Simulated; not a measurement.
# Migration barriers: interstitial H in Si2N2O (Cmc2_1), charge state +1

Defect: interstitial H in Si2N2O (Cmc2_1), charge state +1. Computed with PBE, PAW (plane waves to 420 eV).

Cell of 80 host sites held at the relaxed PBE lattice; the Γ point alone; Fermi-Dirac width 0.01 eV, spin-restricted; finite-size errors left in. Energies are static. The charge state is imposed; whether it is stable for some Fermi level was not computed. Sites that were not tried may lie lower.

Barriers: single points on a 2×2×2 k-point mesh shifted by half a step at the bands' geometries.

| Route | Start site over the lowest site run (eV) | Hop (Å) | Forward barrier (eV) | Backward barrier (eV) | Neighbours at the start | Neighbours at the saddle | Saddle order | Forward, on the band's own sampling (eV) |
|---|---|---|---|---|---|---|---|---|
| one H atom jumps by itself | 0.00 | 1.91 | 1.55 | 1.34 | N at 1.04 Å | N at 1.37, N at 1.47; Si at 1.81, Si at 2.19 Å | not checked | 1.57 |
| one H atom jumps by itself | 0.00 | 2.32 | 2.05 | 1.84 | N at 1.04 Å | N at 1.45, N at 1.51; Si at 1.77, Si at 2.19 Å | not checked | 2.06 |

Paths come from climbing-image nudged elastic band runs. Of the routes that converged and passed our checks, the lowest saddle point lies 1.55 eV above the lowest of the sites run (one H atom jumps by itself); other sites, such as split forms, and other routes may lie lower.  1 more band(s) gave no usable saddle point.
